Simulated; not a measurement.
# Lattice dynamics of BiN (model cell, started as NiAs type)

Task: relax BiN (model cell, started as NiAs type), then find its harmonic phonons.

Main program and level: unnamed code; DFT PBEsol, scalar-relativistic, plane waves, PAW.

The structure was built from a prototype and need not be the compound's stable phase.

### Step 1. Set-up

The structure is hexagonal, space group P6_3/mmc (No. 194). Conventional cell: a = 3.416 Å, b = 3.416 Å, c = 5.465 Å, α = 90.00°, β = 90.00°, γ = 120.00°. Bi has 6 N at 2.40 Å nearest. Nearest to N lie 6 Bi at 2.40 Å. Farther neighbours and most contacts between anions are not listed.

Coordinates:

```
Bi N
1.0
     3.41575    0.00000    0.00000
    -1.70788    2.95813    0.00000
     0.00000    0.00000    5.46520
Bi N
2 2
Direct
  0.00000 0.00000 0.00000
  0.00000 0.00000 0.50000
  0.33333 0.66667 0.25000
  0.66667 0.33333 0.75000
```

### Step 2. Coarse relaxation

A rough relaxation comes first, because large forces or stress need no tight tolerances yet.

Input file input.yaml:

```yaml
crystal:
  lattice:
    - [3.41575, 0.0, 0.0]
    - [-1.70788, 2.95813, 0.0]
    - [0.0, 0.0, 5.4652]
  atoms:
    - { symbol: Bi, position: [0.0, 0.0, 0.0] }
    - { symbol: Bi, position: [0.0, 0.0, 0.5] }
    - { symbol: "N", position: [0.333333, 0.666667, 0.25] }
    - { symbol: "N", position: [0.666667, 0.333333, 0.75] }
kpoints:
  mp_grid: { grid: [6, 6, 4] }
hamiltonian:
  xc: pbesol
scf:
  occupations: { method: gaussian, width: 0.1 }
output:
  forces: true
  stress: true
  eigenvalues: true
relax:
  adjacent_minimum: "off"
  f_tol: 0.05
  max_steps: 80
  cell: { stress_tol: 0.5 }
```

Launch:

```console
$ dft run input.yaml --threads 4 --pin off --max-ram 7168MiB --backend cpu --events-out ev --progress --plain --runs-dir out
```

Numbers of over 12 decimals in the logs are rounded to 6 here.

Output:

```text
[...]
cell:  # Å, volume = 66.9436 Å³
    - [3.491119, 2.950446258677577e-6, 0]
    - [-1.745562, 3.023396, 9.99263325602575e-18]
    - [0, 1.8461595778826035e-17, 6.342336]
  atoms:
    - { symbol: Bi, position: [0, 0, 0] }
    - { symbol: Bi, position: [0.0, 0, 0.5] }
    - { symbol: N, position: [0.333333, 0.666667, 0.25] }
    - { symbol: N, position: [0.666667, 0.333333, 0.75] }
[key lines of the parts left out:]
SCF converged after 7 iterations
Free energy (F): -25237.630286 eV
Fermi energy:    13.084375 eV
P = ⅓ Tr σ = 0.2054 GPa (2.054 kbar)
```

Elapsed: 7.6 s, on 4 threads of Arm Neoverse N1, shared host; peak memory 0.36 GiB.

Relaxation path:

| step | energy less that of the first step (eV) | largest force component (eV/Å) | pressure (GPa) | volume (Å³) |
| --- | --- | --- | --- | --- |
| 1 | 0.0000 | 0.0000 | 44.41 | 55.22 |
| 2 | -1.1907 | 0.0000 | 20.75 | 60.24 |
| 3 | -1.6893 | 0.0000 | 7.69 | 64.02 |
| 4 | -1.8342 | 0.0000 | 1.67 | 65.77 |
| 5 | -1.8370 | 0.0000 | 0.09 | 66.42 |
| 6* | -1.9152 | 0.0000 | 1.46 | 66.42 |
| 7 | -1.9192 | 0.0000 | 0.20 | 66.94 |
| 8* | -1.9201 | 0.0000 | 0.21 | 66.94 |

Relaxation steps marked * repeat the geometry before them on a plane-wave basis chosen anew for their cell, so energy and pressure can jump there.

Forces are held to the 24 operations that the run works with; a distortion that breaks them can't arise in this run.

| cell as run | before | after | change |
| --- | --- | --- | --- |
| a (Å) | 3.416 | 3.491 | +2.2 % |
| b (Å) | 3.416 | 3.491 | +2.2 % |
| c (Å) | 5.465 | 6.342 | +16.0 % |
| volume (Å³/atom) | 13.81 | 16.74 | +21.2 % |

The relaxed structure:

```cif
data_structure
_symmetry_space_group_name_H-M 'P 1'
_symmetry_Int_Tables_number 1
_cell_length_a 3.4911
_cell_length_b 3.4911
_cell_length_c 6.3423
_cell_angle_alpha 90.000
_cell_angle_beta 90.000
_cell_angle_gamma 120.000
_cell_volume 66.94
loop_
_atom_site_label
_atom_site_type_symbol
_atom_site_fract_x
_atom_site_fract_y
_atom_site_fract_z
_atom_site_occupancy
Bi1 Bi 0.00000 0.00000 0.00000 1
Bi2 Bi 0.00000 0.00000 0.50000 1
N3 N 0.33333 0.66667 0.25000 1
N4 N 0.66667 0.33333 0.75000 1
```

Numbers from this step:

```
pressure          : 0.2054 GPa
volume per atom   : 16.74 Å³
gap on the k-mesh : 0 eV
```

In this step the volume went from 13.81 to 16.74 Å³/atom.

### Step 3. Bringing the structure to rest

Harmonic phonons are second derivatives at a point where the forces vanish, and they are wanted at zero stress, so atoms and cell are relaxed first.

input.yaml, the sections that differ from step 2:

```yaml
crystal:
  lattice:
    - [3.4911192372, 2.9504e-06, 0.0]
    - [-1.7455621738, 3.0233964718, 0.0]
    - [0.0, 0.0, 6.3423363698]
  atoms:
    - { symbol: Bi, position: [0.0, 0.0, 0.0] }
    - { symbol: Bi, position: [0.0, 0.0, 0.5] }
    - { symbol: "N", position: [0.3333333333, 0.6666666667, 0.25] }
    - { symbol: "N", position: [0.6666666667, 0.3333333333, 0.75] }
kpoints:
  mp_grid: { grid: [12, 12, 6] }
relax:
  adjacent_minimum: "off"
  f_tol: 0.005
  max_steps: 80
  cell: { stress_tol: 0.05 }
# hamiltonian, scf, output: as in step 2
```

Output:

```text
[...]
Crystal: 4 atoms, lattice volume = 66.944 Å³
Basis set: ecut = 420 eV, 1311 PW (Γ), exchange–correlation on 48×48×90 points (8 copies of the dense FFT grid, shifted against one another)
Bands: 24, of which v1, the nominal top of the filled ones, is band 20 counted from 1 (19 counted from 0)
Symmetry: 24 space group operations
[...]
k-points: 76 of 864
[...]
--- Relaxed structure (3 steps of the walk, 2 accepted, 1 SCFs on fresh bases) ---
[...]
cell:  # Å, volume = 67.0704 Å³
    - [3.496143, 2.954690954473692e-6, 0.0]
    - [-1.748074, 3.027747, 0.0]
    - [0.0, 0.0, 6.336097]
  atoms:
    - { symbol: Bi, position: [0, 0, 0] }
    - { symbol: Bi, position: [0, 0, 0.5] }
    - { symbol: N, position: [0.333333, 0.666667, 0.25] }
    - { symbol: N, position: [0.666667, 0.333333, 0.750000] }
[key lines of the parts left out:]
SCF converged after 8 iterations
Free energy (F): -25237.598582 eV
Fermi energy:    13.100343 eV
P = ⅓ Tr σ = 0.0052 GPa (0.052 kbar)
```

It took 14 s on 4 threads; peak memory 0.43 GiB; 50 s of CPU time.

The steps of the relaxation:

| step | energy less that of the first step (eV) | largest force component (eV/Å) | pressure (GPa) | volume (Å³) |
| --- | --- | --- | --- | --- |
| 1 | 0.0000 | 0.0000 | 0.18 | 66.94 |
| 2 | 0.0008 | 0.0000 | -0.27 | 67.26 |
| 3 | 0.0001 | 0.0000 | 0.00 | 67.07 |
| 4* | -0.0002 | 0.0000 | 0.01 | 67.07 |

Relaxation steps marked * repeat the geometry before them on a plane-wave basis chosen anew for their cell, so energy and pressure can jump there. Relaxation step 2 was tried and not accepted.

Forces are held to the 24 operations that the run works with; a distortion that breaks them can't arise in this run.

| conventional cell, symmetrised | before | after | change |
| --- | --- | --- | --- |
| a (Å) | 3.491 | 3.496 | +0.1 % |
| b (Å) | 3.491 | 3.496 | +0.1 % |
| c (Å) | 6.342 | 6.336 | -0.1 % |
| volume (Å³/atom) | 16.74 | 16.77 | +0.2 % |

Final coordinates:

```xyz
4
Lattice="3.4961 0.0000 0.0000 -1.7481 3.0277 0.0000 0.0000 0.0000 6.3361" Properties=species:S:1:pos:R:3 pbc="T T T"
Bi    0.0000    0.0000    0.0000
Bi    0.0000    0.0000    3.1680
N     0.0000    2.0185    1.5840
N     1.7481    1.0093    4.7521
```

This step gave:

```yaml
pressure: 0.005202 GPa
volume_per_atom: 16.77 Å³
```

In this step the volume went from 16.74 to 16.77 Å³/atom.

### Step 4. Tight relaxation

Phonons need a cell at rest on their own settings, so the relaxation is repeated with tight tolerances on forces and stress, using the mesh and the filling of the phonon run that follows.

Input file input.yaml:

```yaml
crystal:
  lattice:
    - [3.4961427869, 2.9547e-06, 0.0]
    - [-1.7480739523, 3.0277469914, 0.0]
    - [0.0, 0.0, 6.3360970132]
  atoms:
    - { symbol: Bi, position: [0.0, 0.0, 0.0] }
    - { symbol: Bi, position: [0.0, 0.0, 0.5] }
    - { symbol: "N", position: [0.3333333333, 0.6666666667, 0.25] }
    - { symbol: "N", position: [0.6666666667, 0.3333333333, 0.75] }
kpoints:
  mp_grid: { grid: [12, 12, 6] }
hamiltonian:
  xc: pbesol
scf:
  occupations: { method: methfessel_paxton, width: 0.15 }
output:
  forces: true
  stress: true
  eigenvalues: true
relax:
  adjacent_minimum: "off"
  f_tol: 0.001
  max_steps: 60
  cell: { stress_tol: 0.01 }
```

Output:

```text
[...]
Crystal: 4 atoms, lattice volume = 67.070 Å³
Basis set: ecut = 420 eV, 1311 PW (Γ), exchange–correlation on 48×48×90 points (8 copies of the dense FFT grid, shifted against one another)
Bands: 24, of which v1, the nominal top of the filled ones, is band 20 counted from 1 (19 counted from 0)
Symmetry: 24 space group operations
[...]
k-points: 76 of 864
[...]
--- Relaxed structure (3 steps of the walk, 2 accepted, 1 SCFs on fresh bases) ---
[...]
cell:  # Å, volume = 67.0896 Å³
    - [3.497370, 2.955739605667659e-6, 0]
    - [-1.748687, 3.028809, 0]
    - [0, 0, 6.333470]
  atoms:
    - { symbol: Bi, position: [0, 0, 0] }
    - { symbol: Bi, position: [0, 0, 0.500000] }
    - { symbol: N, position: [0.333333, 0.666667, 0.250000] }
    - { symbol: N, position: [0.666667, 0.333333, 0.75] }
[key lines of the parts left out:]
SCF converged after 4 iterations
Free energy (F): -25237.595642 eV
Fermi energy:    13.098775 eV
P = ⅓ Tr σ = -0.0052 GPa (-0.052 kbar)
```

It took 12 s on 4 threads; peak memory 0.43 GiB; 46 s of CPU time.

Little changed from the start: no atom moved by 0.005 Å and no cell edge by 0.1 %.

Numbers from this step:

| Item | Value |
| --- | --- |
| pressure | -0.005248 GPa |

The forces vanish by symmetry and the pressure is -0.005 GPa, within the tolerances set. The cell now holds 16.77 Å³/atom.

### Step 5. Linear response at the zone centre

The zone centre comes first: it holds the modes that light can see, as far as symmetry allows. No field response is asked, since the mesh shows no gap.

input.yaml, the sections that differ from step 4:

```yaml
crystal:
  lattice:
    - [3.4973696593, 2.9557e-06, 0.0]
    - [-1.7486873894, 3.0288094935, 0.0]
    - [0.0, 0.0, 6.333470015]
  atoms:
    - { symbol: Bi, position: [0.0, 0.0, 0.0] }
    - { symbol: Bi, position: [0.0, 0.0, 0.5] }
    - { symbol: "N", position: [0.3333333333, 0.6666666667, 0.25] }
    - { symbol: "N", position: [0.6666666667, 0.3333333333, 0.75] }
output:
  eigenvalues: true
phonons:
  method: dfpt
# kpoints, hamiltonian, scf: as in step 4
# relax: removed
```

Output:

```text
[...]
Crystal: 4 atoms, lattice volume = 67.090 Å³
Basis set: ecut = 420 eV, 1311 PW (Γ), exchange–correlation on 48×48×96 points (8 copies of the dense FFT grid, shifted against one another)
Bands: 24, of which v1, the nominal top of the filled ones, is band 20 counted from 1 (19 counted from 0)
Symmetry: 24 space group operations
k-points: 242 of 864 (irreducible under 2 space group operations, time reversal used)
[...]
SCF iter   1: F=—  HF=-25237.652147 eV  |F-HF|=—  |Δ(HF+E_count)|=         —  Δρ=1.83e-2  dr2=2.90e-1  ethr=1.77e-3  ⟨swp⟩=5.4  Hψ=24983  notcnv=0
[...]
SCF iter  10: F=-25237.595642 eV  HF=-25237.595642 eV  |F-HF|=3.64e-12  |Δ(HF+E_count)|=  1.09e-11  S|Δr|=    0.00e0  Δρ=3.73e-8  dr2=1.09e-12  ethr=1.00e-12  ⟨swp⟩=6.0  Hψ=27567  notcnv=0
SCF 1 converged in 10 iterations: F = -25237.595642 eV  dr2 = 1.09e-12
[...]
DFPT response loops at Γ: preconditioner auto → Kerker (q_TF=auto, 2.503 Å⁻¹) (partly filled bands, converged f_vac=0.000); β = 1.00, the filter's whole step (`scf.mixing.beta` (0.50) is not read by the response loops under this deck's `scf.mixing.preconditioner`; to damp them name `kerker` or `kerker_dos`, under which they read `scf.mixing.beta`, and type it under 1.00, their step now; both keys bind the ground state too); Broyden in place of MSR1
SCF converged after 10 iterations
[...]
Free energy (F): -25237.595642 eV
[...]
Internal energy: -25237.592669 eV  (E = F + TS)
E sigma→0 (E₀):  -25237.594899 eV
Entropy (-TS):   -0.002973 eV (-0.743 meV/atom)
Fermi energy:    13.098774 eV
[...]
--- Band table (eV; the first three rows and the last of 242) ---
  k-point 0: bands = [... 16 lower, 11.0322, 11.6989, 11.6989, 12.1695, 14.1948, 17.2848, 17.2848, 18.2212]
  k-point 1: bands = [... 16 lower, 11.0783, 11.6564, 11.6564, 12.0562, 14.3818, 17.3157, 17.3157, 18.1083]
  k-point 2: bands = [... 16 lower, 11.2035, 11.5382, 11.5382, 11.7417, 14.9273, 16.9686, 17.4163, 17.4163]
  k-point 241: bands = [... 16 lower, 9.8045, 9.8045, 11.7753, 11.7753, 13.5867, 13.5867, 17.0169, 17.0169]
--- Phonons (Γ-DFPT): 4 representative perturbations + reference, on 242 of 864 k-points (Σ response iterations 12) ---
  k mesh reduced under 2 symmetry operations, with k and −k counted as one. Each operation leaves every solved perturbation unchanged. A smaller set is not used because it would not reduce the number of displacements times k-points to solve
  ASR residual: 2.191e-5 → 0.000e0 eV/Å²; symmetrization residual: 9.805e-5 eV/Å²
  ASR residual per site (eV/Å²): 2.19e-5 2.19e-5 1.71e-5 1.71e-5
  Γ frequencies (cm⁻¹): -278.32 -43.69 -43.69 0.00 0.00 0.00 59.43 59.43 182.23 272.92 272.92 366.34
  non-analytic LO–TO correction: not included (Born effective charges unavailable; polar crystals: no LO–TO splitting at Γ)
```

It took 83 s on 4 threads; peak memory 1.6 GiB.

Reading the cycles: dr2 is the Hartree energy of the density residual (eV), the measure of convergence; HF is the Harris–Foulkes estimate of the energy, which meets the free energy F at convergence.

Numbers from this step:

```
sum-rule residual before enforcement                    : 2.19e-5 eV/Å²
point group                                             : 6/mmm
highest optical mode at the zone centre (no LO-TO term) : 366.3 cm⁻¹
lowest optical zone-centre mode                         : -278.3 cm⁻¹
```

Patterns of degenerate modes are one choice out of their space. Modes at Γ, with each element's share of the kinetic energy (negative means imaginary):

| mode | frequency (cm⁻¹) | symmetry | Bi % | N % |
| --- | --- | --- | --- | --- |
| 1 | -278.3 | A2u | 6 | 94 |
| 2 | -43.7 | E2u | 100 | 0 |
| 3 | -43.7 | E2u | 100 | 0 |
| 4 | 0.0 | acoustic | 94 | 6 |
| 5 | 0.0 | acoustic | 94 | 6 |
| 6 | 0.0 | acoustic | 94 | 6 |
| 7 | 59.4 | E1u | 6 | 94 |
| 8 | 59.4 | E1u | 6 | 94 |
| 9 | 182.2 | B2u | 100 | 0 |
| 10 | 272.9 | E2g | 0 | 100 |
| 11 | 272.9 | E2g | 0 | 100 |
| 12 | 366.3 | B1g | 0 | 100 |

Displacements in mode 1 (-278.3 cm⁻¹), the largest set to 1:
```
Bi1  0.00  0.00 -0.07
Bi2  0.00  0.00 -0.07
N3   0.00  0.00  1.00
N4   0.00  0.00  1.00
```

Displacements in mode 3 (-43.7 cm⁻¹), the largest set to 1:
```
Bi1  1.00  0.00  0.00
Bi2 -1.00  0.00  0.00
N3   0.00  0.00  0.00
N4   0.00  0.00  0.00
```

Before it was imposed, the acoustic sum rule was missed by 2.2e-5 eV/Å². Small misses are needed for a sound result but don't prove that mesh and cutoff are converged. The lowest optical mode is imaginary, 278.3i cm⁻¹, so the energy falls along it.

(Continued in part 2 of 2.)

[Logs are printed without paths, hosts, clocks, repeated set-up lines and the standing remarks that a program may print on its own settings, such as how far it seeks lower states.]

[Hosts, paths, dates, database ids (printed as entryN), source tags and the programs' standing remarks are cut or masked in the printed files.]
